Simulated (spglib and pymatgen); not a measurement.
```
YAlPd
1.0
    6.95942     0.00000     0.00000
    0.00000     4.45669     0.00000
    0.00000     0.00000     7.67220
Y Al Pd
4 4 4
Cartesian
  0.19786   1.11417   2.43385
  6.76156   3.34252   5.23835
  3.28185   3.34252   6.26995
  3.67757   1.11417   1.40225
  1.03459   1.11417   7.16921
  5.92483   3.34252   0.50299
  2.44512   3.34252   3.33311
  4.51430   1.11417   4.33909
  1.93347   1.11417   4.70743
  5.02595   3.34252   2.96477
  1.54624   3.34252   0.87133
  5.41318   1.11417   6.80087
```

Question: Give the reciprocal lattice vectors (with 2π) and the volume of the Brillouin zone.

Answer: rows in 1/Å:
```
0.9028  0.0000  0.0000
0.0000  1.4098  0.0000
0.0000  0.0000  0.8190
```

Zone volume 1.042 Å⁻³.

Question: How many irreducible k-points remain of a Γ-centred 6×8×6 mesh, with time reversal?

Answer: 80 of 288.

Coordinates from mp-1095464 of the Materials Project (computed, not measured). Worked out with spglib and pymatgen to 0.01 Å.
